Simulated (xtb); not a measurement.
xtb input:

```bash
xtb mol.xyz --gfn 2 --sp --chrg -1 --uhf 0
```
mol.xyz:
```
16

C     -0.42098647    -1.20903847    -1.56562105
Ge    -0.01305641    -0.09091755    -0.10501566
C     -0.02206094     1.84642163    -0.62305477
C     -1.37613567    -0.24696648     1.35765053
C      1.72304384    -0.19651190     0.97023745
H     -0.47258032    -2.26620230    -1.27828870
H      0.28920614    -1.08848686    -2.39261012
H      0.16346384     2.49336925     0.23927464
H     -0.98671575     2.10679759    -1.06277354
H      0.75338344     2.03872001    -1.36950103
H     -2.37012009    -0.03193385     0.96083434
H     -1.38358367    -1.26501312     1.75639887
H     -1.16323459     0.44230467     2.17993460
H      1.82528644    -1.19434196     1.40628181
H      2.57693369    -0.03230166     0.30679177
H      1.76260130     0.54302117     1.77888551
```

Q: Predict the final energy.

A: -16.19332 Eh (GFN2-xTB).

It need not be the lowest isomer of its formula. Whether it binds its extra electron was not tested at this geometry.
